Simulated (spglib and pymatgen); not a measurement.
Total pair distribution g(r) of the ideal crystal, all pairs weighted alike, broadened by a Gaussian of σ = 0.08 Å:

| r (Å) | g(r) |
|---|---|
| 1.5 | 0.00 |
| 1.6 | 0.03 |
| 1.7 | 0.36 |
| 1.8 | 1.26 |
| 1.9 | 1.32 |
| 2.0 | 0.48 |
| 2.1 | 0.55 |
| 2.2 | 1.19 |
| 2.3 | 1.15 |
| 2.4 | 0.49 |
| 2.5 | 0.09 |
| 2.6 | 0.34 |
| 2.7 | 1.14 |
| 2.8 | 1.43 |
| 2.9 | 1.39 |
| 3.0 | 1.92 |
| 3.1 | 2.29 |
| 3.2 | 1.77 |
| 3.3 | 1.08 |
| 3.4 | 0.59 |
| 3.5 | 0.58 |
| 3.6 | 1.17 |
| 3.7 | 1.23 |
| 3.8 | 0.82 |
| 3.9 | 0.66 |
| 4.0 | 0.51 |
| 4.1 | 0.59 |
| 4.2 | 0.78 |
| 4.3 | 0.83 |
| 4.4 | 0.66 |
| 4.5 | 0.69 |
| 4.6 | 1.16 |
| 4.7 | 1.44 |
| 4.8 | 1.22 |
| 4.9 | 1.20 |
| 5.0 | 1.46 |
| 5.1 | 1.31 |
| 5.2 | 1.14 |
| 5.3 | 1.15 |
| 5.4 | 1.06 |
| 5.5 | 0.78 |
| 5.6 | 0.62 |
| 5.7 | 0.53 |
| 5.8 | 0.74 |
| 5.9 | 0.97 |
| 6.0 | 1.01 |

**Question.** Which structure gives this pair distribution?
(A) BaTm2CoO5, Pnma (No. 62), a = 12.2288 Å, b = 5.6986 Å, c = 7.0474 Å, α = β = γ = 90.00°
(B) Ba2YCoO5, P2₁/c (No. 14), a = 7.9062 Å, b = 6.1134 Å, c = 14.5103 Å, α = γ = 90.00°, β = 121.30°
(C) BaEr2CoO5, Pnma (No. 62), a = 12.2891 Å, b = 5.7219 Å, c = 7.0801 Å, α = β = γ = 90.00°
(D) BaY2ZnO5, Pnma (No. 62), a = 12.4635 Å, b = 5.7716 Å, c = 7.1714 Å, α = β = γ = 90.00°

**Answer.** B, Ba2YCoO5, P2₁/c (No. 14), a = 7.9062 Å, b = 6.1134 Å, c = 14.5103 Å, α = γ = 90.00°, β = 121.30°

Other candidates: BaY2ZnO5, DFT-relaxed, Materials Project mp-6121; BaEr2CoO5, DFT-relaxed, Materials Project mp-21317; BaTm2CoO5, DFT-relaxed, Materials Project mp-505193.

Coordinates from mp-1205054 of the Materials Project (computed, not measured). Worked out with spglib and pymatgen to 0.01 Å.
